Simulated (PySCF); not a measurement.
Gas-phase reaction: SiH3 + 2 SiF2 → SiHF2 + 2 SiHF

Energies from PySCF, thermal terms from the rigid-rotor harmonic-oscillator model, ideal gas at 1 bar. † marks an energy on the PBE0/def2-TZVP geometry and frequencies; other levels use their own. MP2 freezes the core. 6-31G* has spherical d functions here. Open shells (unrestricted): SiH3 (multiplicity 2), SiHF2 (multiplicity 2); the rest are closed-shell singlets. B3LYP is the form with VWN-RPA correlation. SiHF2, SiHF: computed as isolated molecules; such fragments, hydroxides, amides, oligomers or adducts are transient or little studied in the gas. MP2 isn't extrapolated to the basis-set limit; its ΔH°(298 K) is 176.7 kJ in def2-SVP and 170.3 kJ in def2-TZVPP. The harmonic model lacks anharmonicity and excited electronic states, which grow with temperature; levels with a mode under 35 cm⁻¹ are left out.

| level | ΔE electronic, kJ | ΔH°(298 K), kJ | ΔS°(298 K), J/K | ΔG°(800 K), kJ |
|---|---|---|---|---|
| B3LYP/6-31G* | 178 | 175 | 19 | 160 |
| B3LYP/def2-TZVP† | 167 | 165 | 19 | 150 |
| M06-2X/def2-TZVP† | 166 | 164 | 19 | 149 |
| MP2/def2-SVP† | 179 | 177 | 19 | 162 |
| MP2/def2-TZVPP† | 173 | 170 | 19 | 155 |
| PBE/def2-TZVP† | 173 | 171 | 19 | 156 |
| ωB97M-V/def2-TZVP† | 176 | 174 | 19 | 159 |
ΔH° is lowest at M06-2X/def2-TZVP† and highest at MP2/def2-SVP†. No reference value is set beside these.
